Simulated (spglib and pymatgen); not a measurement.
An unreduced description of a crystal follows.

```
Tl2Au
1.0
    3.51875    -3.42609    -3.57025
    8.60784    -3.77740    -0.27719
   -3.76373    -4.55469    -1.39840
Au Tl
2 4
Direct
  0.01640   0.60422   0.41666
  0.51640   0.10422   0.91666
  0.36556   0.75506   0.76582
  0.56388   0.25506   0.56750
  0.66724   0.45338   0.06750
  0.46892   0.95338   0.26582
```

Determine the space group and list the independent atoms.

Tetragonal, point group 4/mmm, Pearson symbol tI12; the primitive cell holds 6 atoms. Sites, in one of the equivalent choices of origin:

Space group I4/mcm (No. 140); a = 7.6828 Å, b = 7.6828 Å, c = 5.4236 Å, α = 90.00°, β = 90.00°, γ = 90.00°

```
atom  site  symmetry       x       y       z
----  ----  --------  ------  ------  ------
Tl      8h      m.2m  0.1508  0.3492  0.0000
Au      4c     4/m..  0.0000  0.0000  0.0000
```

Structure: Materials Project mp-755435, relaxed with DFT. Worked out with spglib and pymatgen to 0.01 Å.
